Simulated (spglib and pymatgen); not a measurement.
Space group P2₁/c (No. 14); a = 6.051 Å, b = 12.495 Å, c = 8.706 Å, α = 90.00°, β = 120.29°, γ = 90.00°

```tsv
atom	site	symmetry	x	y	z
K	4e	1	0.3389	0.1897	0.0424
Fe	2c	-1	0.0000	0.0000	0.5000
P	4e	1	0.6531	0.4736	0.1345
S	4e	1	0.0846	0.0938	0.2737
S	4e	1	0.8179	0.3439	0.0919
S	4e	1	0.4432	0.4497	0.2558
```

Expand the sites to the full conventional cell.

22 atoms, in fractional coordinates:

```tsv
atom	x	y	z
K	0.3389	0.1897	0.0424
K	0.3389	0.3103	0.5424
K	0.6611	0.6897	0.4576
K	0.6611	0.8103	0.9576
Fe	0.0000	0.0000	0.5000
Fe	0.0000	0.5000	0.0000
P	0.3469	0.5264	0.8655
P	0.3469	0.9736	0.3655
P	0.6531	0.0264	0.6345
P	0.6531	0.4736	0.1345
S	0.0846	0.0938	0.2737
S	0.0846	0.4062	0.7737
S	0.9154	0.5938	0.2263
S	0.9154	0.9062	0.7263
S	0.1821	0.6561	0.9081
S	0.1821	0.8439	0.4081
S	0.8179	0.1561	0.5919
S	0.8179	0.3439	0.0919
S	0.4432	0.0503	0.7558
S	0.4432	0.4497	0.2558
S	0.5568	0.5503	0.7442
S	0.5568	0.9497	0.2442
```

Structure: Materials Project mp-6744, relaxed with DFT. (spglib and pymatgen; tolerance 0.01 Å.)
